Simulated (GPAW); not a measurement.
## STM contrast on Nb2CS2 MXene monolayer

Aim: Tersoff-Hamann images of Nb2CS2 MXene monolayer at several biases.

Calculated with GPAW 26.7.0; GPAW, PAW setups; layer in a repeated cell with vacuum, relaxation of atoms and in-plane cell, in the first sound run; inputs show where later runs differ.

## Step 1: The structure

The cell holds 5 atoms: 2 S, 2 Nb and 1 C. Its edges and angles: a = 3.151 Å, b = 3.151 Å, c = 21.992 Å, α = 90.0°, β = 90.0°, γ = 120.0°. Vacuum lies along c.

## Step 2: Relaxation

Forces are removed first; all later runs use this geometry.

Contents of run.py:

```python
import json
import numpy as np
from ase import Atoms
from ase.filters import FrechetCellFilter
from ase.optimize import BFGS
from gpaw import GPAW, PW

slab = Atoms(
    ['S', 'Nb', 'C', 'Nb', 'S'],
    positions=[
        [-0.00000, 1.81899, 8.00000],
        [1.57529, 0.90949, 9.75270],
        [0.00000, 0.00000, 10.99584],
        [-0.00000, 1.81899, 12.23897],
        [1.57529, 0.90949, 13.99167]],
    cell=[[3.15058, 0.0, 0.0], [-1.57529, 2.72848, 0.0], [0.0, 0.0, 21.9917]],
    pbc=[True, True, True])

slab.calc = GPAW(mode=PW(600), xc='PBE', kpts={'size': (12, 12, 1), 'gamma': True},
                 occupations={'name': 'fermi-dirac', 'width': 0.05}, nbands='160%',
                 convergence={'density': 1e-05}, maxiter=200,
                 symmetry={'tolerance': 1e-3}, txt='slab.txt')
result = {}
# The in-plane cell is free; stress needs a cell that repeats along all three vectors
path = []
opt = BFGS(FrechetCellFilter(slab, mask=[1, 1, 0, 0, 0, 1]), maxstep=0.2)
opt.attach(lambda: path.append((slab.get_potential_energy(), slab.positions.tolist(), slab.get_forces().tolist())))
result['relaxed'] = bool(opt.run(fmax=0.02, steps=45))
result['path'] = path
result['cell'] = slab.cell.tolist()
print('in-plane lattice', slab.cell.cellpar().round(4)[[0, 1, 5]])
energy = slab.get_potential_energy()
fermi = slab.calc.get_fermi_level()
v = slab.calc.get_electrostatic_potential().mean((0, 1)) - fermi
n = slab.calc.get_pseudo_density().mean((0, 1))
L = slab.cell[2, 2]
z = np.arange(len(v)) * L / len(v)
low, high = slab.positions[:, 2].min(), slab.positions[:, 2].max()
below, above = np.interp([low - 5.8, high + 5.8], z, v)
slopes = [np.interp(x, z, np.gradient(v, z)) for x in (low - 5.8, high + 5.8)]
eps = np.array([[slab.calc.get_eigenvalues(k, s) for k in range(len(slab.calc.get_ibz_k_points()))]
                for s in range(slab.calc.get_number_of_spins())]) - fermi
top, bottom = eps[eps < 0].max(), eps[eps > 0].min()
dipole = slab.get_dipole_moment()[2]
print(f'energy {energy:.4f} eV, Fermi level {fermi:.4f} eV, dipole {dipole:.5f} e A')
print(f'potential 5.8 A off the faces, from the Fermi level: lower {below:.4f} eV, upper {above:.4f} eV')
print(f'slope of the potential there: lower {slopes[0]:.5f}, upper {slopes[1]:.5f} eV/A')
print(f'nearest levels on the mesh: {top:.4f} and {bottom:.4f} eV')
print('magnetic moment', round(slab.get_magnetic_moment(), 3))
result.update(energy=energy, fermi=fermi, dipole=dipole, below=below, above=above, slopes=slopes, edges=[top, bottom],
              z=z.tolist(), v=v.tolist(), n=n.tolist(), positions=slab.positions.tolist(),
              forces=slab.get_forces(apply_constraint=False).tolist(), moments=slab.get_magnetic_moments().tolist())
json.dump(result, open('result.json', 'w'))
```

Started as:

```bash
OMP_NUM_THREADS=1 OPENBLAS_NUM_THREADS=1 python run.py
```

Output:

```text
Step          Energy          fmax
BFGS:    0      -42.434336        0.946785
BFGS:    1      -42.478402        0.869515
BFGS:    2      -42.631506        1.012688
BFGS:    3      -42.682420        1.017129
BFGS:    4      -42.729219        0.546152
BFGS:    5      -42.738490        0.184923
BFGS:    6      -42.741194        0.139484
BFGS:    7      -42.742346        0.119726
BFGS:    8      -42.743301        0.057220
BFGS:    9      -42.743520        0.018484
in-plane lattice [  3.2774   3.2774 120.    ]
energy -42.7345 eV, Fermi level 0.1099 eV, dipole -0.00043 e A
potential 5.8 A off the faces, from the Fermi level: lower 5.5683 eV, upper 5.5702 eV
slope of the potential there: lower -0.00041, upper -0.00039 eV/A
nearest levels on the mesh: -0.0667 and 0.0229 eV
magnetic moment 0.0
```

Wall time 14 min (1 thread of Arm Neoverse V1, shared host); peak memory 0.54 GiB.

This step gave:

```
dipole along the normal                    : -4.34e-4 e·Å
levels nearest the Fermi level on the mesh : -0.06665, 0.02287 eV from the Fermi level
```

The electrostatic potential energy of an electron (without an applied field's), less the Fermi level, planar mean oscillates, so the rows of the table below give means over windows of 1.67 Å about each position, cut where the curve ends. Its maxima inside the range that stand out by 2 % of the span (Å: eV): 8.9: -5.02, 10.6: -8.65, 11.4: -8.65, 13.1: -5.02. Its minima: 8.2: -17.4, 9.8: -21.5, 11.0: -11.9, 12.2: -21.5, 13.8: -17.4.

Electrostatic potential energy of an electron (without an applied field's), less the Fermi level, planar mean against z; means over each step:

z (Å), electrostatic potential energy of an electron (without an applied field's), less the Fermi level, planar mean (eV) and a bar from the least value:
```
     0.83        5.6 ##############################
     2.50        5.6 ##############################
     4.17        5.6 ##############################
     5.84        5.5 ##############################
     7.51       -3.6 ###############
     9.18      -12.5 #
    10.86      -11.0 ####
    12.52      -13.3 
    14.20       -6.3 ###########
    15.86        5.4 ##############################
    17.54        5.6 ##############################
    19.20        5.6 ##############################
    20.88        5.6 ##############################
```

Pseudo valence density, planar mean against z:

```
z (Å)  pseudo valence density, planar mean (e/Å³)
    5                                      1.2e-4
    6                                     0.00273
    7                                      0.0678
    8                                       0.382
    9                                       0.432
   10                                        1.13
   11                                       0.544
   12                                        1.14
   13                                       0.430
   14                                       0.383
   15                                      0.0663
   16                                     0.00264
   17                                      1.2e-4
```

The relaxation lowered the energy of the cell by 0.308 eV (energies extrapolated to zero smearing; the optimiser's log prints free energies). The largest force left on a free atom is 0.018 eV/Å.

## Step 3: The slab's potential

With the geometry fixed, the planar mean of the potential gives the vacuum level on each side.

This step: GPAW, PAW setups; slab in vacuum (GPAW 26.7.0).

The cell differs from the one that the last finished run ended in (c 21.992 → 21.655 Å).

Contents of run.py:

```python
import json
import numpy as np
from ase import Atoms
from ase.dft.stm import STM
from gpaw import GPAW, PW

slab = Atoms(
    ['S', 'Nb', 'C', 'Nb', 'S'],
    positions=[
        [-0.00000, 1.89223, 8.00000],
        [1.63872, 0.94611, 9.63652],
        [0.00000, 0.00000, 10.82744],
        [-0.00000, 1.89223, 12.01835],
        [1.63872, 0.94611, 13.65487]],
    cell=[[3.27744, -0.0, 0.0], [-1.63872, 2.83835, 0.0], [0.0, 0.0, 21.6549]],
    pbc=[True, True, False])

slab.calc = GPAW(mode=PW(500), xc='PBE', kpts={'size': (12, 12, 1), 'gamma': True},
                 occupations={'name': 'fermi-dirac', 'width': 0.05}, nbands='160%',
                 convergence={'density': 1e-05}, maxiter=200,
                 poissonsolver={'dipolelayer': 'xy'},
                 symmetry={'tolerance': 1e-3}, txt='slab.txt')
result = {}
energy = slab.get_potential_energy()
fermi = slab.calc.get_fermi_level()
v = slab.calc.get_electrostatic_potential().mean((0, 1)) - fermi
n = slab.calc.get_pseudo_density().mean((0, 1))
L = slab.cell[2, 2]
z = np.arange(len(v)) * L / len(v)
low, high = slab.positions[:, 2].min(), slab.positions[:, 2].max()
below, above = np.interp([low - 5.8, high + 5.8], z, v)
slopes = [np.interp(x, z, np.gradient(v, z)) for x in (low - 5.8, high + 5.8)]
eps = np.array([[slab.calc.get_eigenvalues(k, s) for k in range(len(slab.calc.get_ibz_k_points()))]
                for s in range(slab.calc.get_number_of_spins())]) - fermi
top, bottom = eps[eps < 0].max(), eps[eps > 0].min()
dipole = slab.get_dipole_moment()[2]
print(f'energy {energy:.4f} eV, Fermi level {fermi:.4f} eV, dipole {dipole:.5f} e A')
print(f'potential 5.8 A off the faces, from the Fermi level: lower {below:.4f} eV, upper {above:.4f} eV')
print(f'slope of the potential there: lower {slopes[0]:.5f}, upper {slopes[1]:.5f} eV/A')
print(f'nearest levels on the mesh: {top:.4f} and {bottom:.4f} eV')
print('magnetic moment', round(slab.get_magnetic_moment(), 3))
result.update(energy=energy, fermi=fermi, dipole=dipole, below=below, above=above, slopes=slopes, edges=[top, bottom],
              z=z.tolist(), v=v.tolist(), n=n.tolist(), positions=slab.positions.tolist(),
              forces=slab.get_forces(apply_constraint=False).tolist(), moments=slab.get_magnetic_moments().tolist())

# Images need the states of the whole zone, up to time reversal
slab.calc = slab.calc.fixed_density(symmetry={'point_group': False}, txt='states.txt', nbands='250%',
                                    convergence={'bands': 'CBM+1.8'})
stm = STM(slab)
result['stm'] = []
for bias in [-2.0, -1.0, 1.5]:
    height = high + 3.0
    current = stm.get_averaged_current(bias, height)
    x, y, h = stm.scan(bias, current)
    i, f = divmod(height / L * stm.ldos.shape[2], 1)
    I = abs((1 - f) * stm.ldos[:, :, int(i)] + f * stm.ldos[:, :, int(i) + 1])
    print(f'bias {bias} V: mean current at 3.0 A {current:.4e}, corrugation {np.ptp(h):.4f} A')
    result['stm'].append(dict(bias=bias, current=current, h=(h - high).tolist(), I=I.tolist()))
json.dump(result, open('result.json', 'w'))
```

Output:

```text
energy -42.7163 eV, Fermi level 0.1977 eV, dipole -0.00045 e A
potential 5.8 A off the faces, from the Fermi level: lower 5.5656 eV, upper 5.5744 eV
slope of the potential there: lower 0.00004, upper -0.00004 eV/A
nearest levels on the mesh: -0.0667 and 0.0229 eV
magnetic moment 0.0
bias -2.0 V: mean current at 3.0 A 3.7329e-05, corrugation 0.3409 A
bias -1.0 V: mean current at 3.0 A 1.2682e-05, corrugation 0.3663 A
bias 1.5 V: mean current at 3.0 A 3.9748e-05, corrugation 0.2035 A
```

It took 6.7 min on 1 thread; peak memory 0.74 GiB.

This step gave:

| Item | Value |
| --- | --- |
| dipole along the normal | -4.48e-4 e·Å |
| levels nearest the Fermi level on the mesh | -0.06667, 0.02287 eV from the Fermi level |
| upper work function | 5.574 eV |
| lower work function | 5.566 eV |
| corrugation -2 | 0.3409 Å |
| corrugation -1 | 0.3663 Å |
| corrugation 1.5 | 0.2035 Å |

The electrostatic potential energy of an electron (without an applied field's), less the Fermi level, planar mean oscillates, so the rows of the table below give means over windows of 1.74 Å about each position, cut where the curve ends. Its maxima inside the range that stand out by 2 % of the span (Å: eV): 8.7: -5.02, 10.4: -8.58, 11.2: -8.58, 13.0: -5.01. Its minima: 8.0: -17.4, 9.7: -21.6, 10.8: -11.9, 12.0: -21.5, 13.6: -17.4.

The electrostatic potential energy of an electron (without an applied field's), less the Fermi level, planar mean by z; means over each step:

```
z (Å)  electrostatic potential energy of an electron (without an applied field's), less the Fermi level, planar mean (eV)
 0.87                                                                                                                5.57
 2.61                                                                                                                5.57
 4.35                                                                                                                5.56
 6.09                                                                                                                5.25
 7.83                                                                                                               -7.25
 9.57                                                                                                               -13.7
11.31                                                                                                               -13.3
13.05                                                                                                               -11.4
14.79                                                                                                                2.10
16.53                                                                                                                5.56
18.27                                                                                                                5.57
20.01                                                                                                                5.57
```

Table of pseudo valence density, planar mean by z:

```
z (Å)  pseudo valence density, planar mean (e/Å³)
    4                                      9.2e-6
    5                                      2.0e-4
    6                                     0.00462
    7                                       0.113
    8                                       0.385
    9                                       0.501
   10                                       0.875
   11                                       0.545
   12                                        1.29
   13                                       0.433
   14                                       0.380
   15                                      0.0398
   16                                     0.00159
   17                                      6.9e-5
```

Tip height over the top atom over a1 and a2. Sample bias -2 V, constant current at the mean current 3.0 Å over the top atom.

Ten even steps from '0' (2.81 Å) to '9' (3.15 Å):
```
333344444444443333
333333333333333333
433322222222333444
443221111122344444
443210000123445555
543210001234566666
543210012345677776
643210123467888887
643211234678899887
643222346789999987
543223457899999987
543334568899999886
443344678999999876
433345678999998765
433445678899887654
333445678888876544
333445667777665443
333444556665544433
```
Columns: a1 from 0 to 0.944; rows upwards: a2 from 0 to 0.944.

Local density of states summed over the bias window over a1 and a2. Sample bias -2 V, constant height 3.0 Å over the top atom.

Ten even steps from '_' (2.41 × 1e-5 arbitrary) to '@' (5.95 × 1e-5 arbitrary):
```
....::::::::::::----::::::::::::....
::::..........................::::::
::::........................::::::::
::::......__________......::::::--::
--::....____________....::----------
--::....__________....::--==========
--::....________....::--==++****++==
==--....______....--==++**######**++
==--....____....--==++**##%%%%##**++
==::..........::==++##%%%%@@%%%%##++
--::........::--++**%%@@@@@@@@%%**++
--::......::--==**##%%@@@@@@%%##**==
--::....::--==++##%%@@@@@@@@%%##++==
::::..::::--==**##%%%%@@%%%%##**==--
::::::::::--==**####%%%%####**==--::
::..::::----==++****##****++==----::
....::::::--====++++++++====--::::::
....::::::------======------::::::..
```
Columns: a1 from 0 to 0.944; rows upwards: a2 from 0 to 0.944.

Tip height over the top atom over a1 and a2. Sample bias -1 V, constant current at the mean current 3.0 Å over the top atom.

Ten even steps from '_' (2.79 Å) to '@' (3.15 Å):
```
====================================
==========--------------============
======----::::::::::::----==========
======--::..........::--======++++++
++==--::..________..::--==++++****++
++==--::..______..::--==++**######**
**==--::..____..::--==**####%%%%####
**==--::..__..::--==**##%%%%%%%%%%##
**==--::....::--==**##%%%%@@@@%%%%##
**==--::::::--==**##%%@@@@@@@@@@%%##
**==--------==**##%%@@@@@@@@@@@@%%##
++====--====++##%%%%@@@@@@@@@@%%%%##
++========++**##%%@@@@@@@@@@@@%%##**
==========++##%%%%@@@@@@@@@@%%%%##++
========++**##%%%%%%@@@@%%%%%%##**++
========++**####%%%%%%%%%%####**++==
========++++**############**++++====
==========++++**********++++========
```
Columns: a1 from 0 to 0.944; rows upwards: a2 from 0 to 0.944.

Local density of states summed over the bias window over a1 and a2. Sample bias -1 V, constant height 3.0 Å over the top atom.

Values in units of 1e-5 arbitrary, 12 rows by 16 columns, each cell a mean:
```
1.1 1.1 1.1 1.1 1.1 1.1 1.1 1.1 1.1 1.1 1.1 1.1 1.1 1.1 1.1 1.1
1.1 1.1 1.1 1.0 1.0 1.0 1.0 1.0 1.0 1.0 1.0 1.1 1.1 1.1 1.1 1.1
1.2 1.1 1.0 1.0 0.9 0.9 0.8 0.9 0.9 1.0 1.0 1.1 1.2 1.2 1.2 1.2
1.2 1.1 1.0 0.9 0.8 0.8 0.8 0.9 0.9 1.0 1.2 1.3 1.3 1.4 1.4 1.3
1.3 1.1 1.0 0.9 0.8 0.8 0.9 1.0 1.1 1.2 1.4 1.5 1.6 1.6 1.5 1.4
1.3 1.1 1.0 0.9 0.9 0.9 1.0 1.1 1.3 1.5 1.6 1.7 1.8 1.7 1.6 1.5
1.3 1.1 1.0 1.0 1.0 1.1 1.2 1.3 1.6 1.7 1.8 1.9 1.9 1.8 1.7 1.5
1.3 1.1 1.0 1.0 1.1 1.2 1.3 1.5 1.7 1.9 2.0 2.0 1.9 1.8 1.6 1.4
1.2 1.1 1.1 1.1 1.2 1.3 1.5 1.6 1.8 1.9 1.9 1.9 1.8 1.7 1.5 1.3
1.1 1.1 1.1 1.2 1.3 1.4 1.5 1.6 1.8 1.8 1.8 1.7 1.6 1.5 1.4 1.2
1.1 1.1 1.1 1.2 1.3 1.4 1.4 1.5 1.6 1.6 1.6 1.5 1.4 1.3 1.2 1.1
1.1 1.1 1.1 1.2 1.2 1.3 1.3 1.4 1.4 1.4 1.3 1.3 1.2 1.2 1.1 1.1
```
Columns: a1 from 0 to 0.944; rows upwards: a2 from 0 to 0.944.

Tip height over the top atom over a1 and a2. Sample bias 1.5 V, constant current at the mean current 3.0 Å over the top atom.

Ten even steps from '_' (2.91 Å) to '@' (3.11 Å):
```
....::::::::------------::::::::....
::::::::::::::::::::::::::::::::::::
::::::::................::::::::::::
::::::......______......::::::------
--::::....________....::::--========
==--::..__________..::--==++++++++++
==--::..________..::--==++**####**++
++--::..______..::--++**####%%####**
++--::........::--++**##%%%%%%%%##**
++--::......::--++**##%%@@@@@@%%##**
==--::....::--==**##%%@@@@@@@@%%##**
==::::::::::==++##%%@@@@@@@@@@%%##++
--::::::::--++**##%%@@@@@@@@%%##**++
::::::::::==++##%%%%@@@@@@%%%%##++==
::::::::--==++####%%%%%%%%####++==--
::..::::--==++**##########**++==--::
....::::--==++++********++++==--::::
....::::::--====++++++====--::::::..
```
Columns: a1 from 0 to 0.944; rows upwards: a2 from 0 to 0.944.

Local density of states summed over the bias window over a1 and a2. Sample bias 1.5 V, constant height 3.0 Å over the top atom.

Ten even steps from '0' (3.25 × 1e-5 arbitrary) to '9' (5.27 × 1e-5 arbitrary):
```
111122223322221111
111111111111111111
111111111111111111
221100000001122222
221100000011223333
321100000112344444
321100001123455554
431100011345667665
431100113456788765
421101124578898875
321111235689999865
321112346789998764
221122456899998654
211123457889887543
111123456788765432
111123456676654321
111123445555443211
111122334443322111
```
Columns: a1 from 0 to 0.944; rows upwards: a2 from 0 to 0.944.

The potential is flat to 3.6e-5 eV/Å where it is read, so the vacuum is wide enough.

## Step 4: What came out

| Property | Result |
| --- | --- |
| work function, upper and lower face | 5.574 and 5.566 eV |
| dipole along the normal | -4.5e-4 e Å |
| corrugation at -2 V | 0.341 Å |
| corrugation at -1 V | 0.366 Å |
| corrugation at 1.5 V | 0.203 Å |

The corrugation at constant current is largest at -1 V, where the tip height varies by 0.37 Å over the cell. Negative sample bias images filled states, positive bias empty ones. The images are of Tersoff-Hamann type: an s-wave tip, no tip-sample forces, heights closer than in a microscope. The starting lattice was a guess from atomic radii; the relaxation moved it by 4 %. The small printed dipole stands for a step of 8.7 meV from the lower to the upper face, and the probes find 8.8 meV; values this small are near the numerical noise of both. The layer's cell and atoms come from the relaxation; spin-orbit coupling and temperature are left out.

[Logs are printed without paths, hosts, clocks, repeated set-up lines and the standing remarks that a program may print on its own settings, such as how far it seeks lower states.]

[Hosts, paths, dates, database ids (printed as entryN), source tags and the programs' standing remarks are cut or masked in the printed files.]
